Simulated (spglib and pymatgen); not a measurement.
```cif
data_CeCu2LiP2
_chemical_formula_sum 'Li1 Ce1 Cu2 P2'
_space_group_name_H-M_alt 'P-3m1'
_space_group_IT_number 164
_space_group_name_Hall '-P 3 2"'
_cell_length_a 4.01390
_cell_length_b 4.01390
_cell_length_c 6.73930
_cell_angle_alpha 90.000
_cell_angle_beta 90.000
_cell_angle_gamma 120.000
loop_
_atom_site_label
_atom_site_type_symbol
_atom_site_symmetry_multiplicity
_atom_site_Wyckoff_symbol
_atom_site_fract_x
_atom_site_fract_y
_atom_site_fract_z
_atom_site_occupancy
Li1 Li 1 b 0.00000 0.00000 0.50000 1
Ce1 Ce 1 a 0.00000 0.00000 0.00000 1
Cu1 Cu 2 d 0.33333 0.66667 0.33940 1
P1 P 2 d 0.66667 0.33333 0.26884 1
```

Task: List the strongest reflections for Cu Kα radiation (λ = 1.54184 Å).

Result: Simulated powder pattern, Cu Kα, λ = 1.54184 Å (kinematic, ideal powder, no thermal factors, no anomalous dispersion; the 30 strongest lines at most, above 1 %, up to 2θ = 90°):

| 2θ (°) | I/Imax (%) | hkl |
|---|---|---|
| 13.14 | 7.9 | (0001) |
| 25.63 | 3.3 | (1 0 -1 0) |
| 28.90 | 100 | (0 1 -1 1)+(1 0 -1 1) |
| 37.16 | 80 | (1 0 -1 2)+(0 1 -1 2) |
| 40.14 | 18 | (0003) |
| 45.18 | 53 | (1 1 -2 0) |
| 47.26 | 2.1 | (1 1 -2 1) |
| 48.23 | 5.0 | (0 1 -1 3)+(1 0 -1 3) |
| 54.46 | 1.0 | (0004) |
| 54.52 | 16 | (2 0 -2 1)+(0 2 -2 1) |
| 59.88 | 19 | (0 2 -2 2)+(2 0 -2 2) |
| 61.13 | 11 | (0 1 -1 4)+(1 0 -1 4) |
| 62.01 | 28 | (1 1 -2 3) |
| 68.22 | 1.8 | (2 0 -2 3)+(0 2 -2 3) |
| 73.37 | 2.7 | (1 1 -2 4) |
| 73.43 | 13 | (1 2 -3 1)+(2 1 -3 1) |
| 75.68 | 10.0 | (1 0 -1 5)+(0 1 -1 5) |
| 78.07 | 17 | (2 1 -3 2)+(1 2 -3 2) |
| 79.18 | 5.0 | (2 0 -2 4)+(0 2 -2 4) |
| 83.41 | 8.3 | (3 0 -3 0) |
| 85.65 | 2.1 | (1 2 -3 3) |
| 86.68 | 1.2 | (0006) |

The structure is the DFT-relaxed one (GGA, GGA+U or r2SCAN) of Materials Project entry mp-1018784. Worked out with spglib and pymatgen to 0.01 Å.
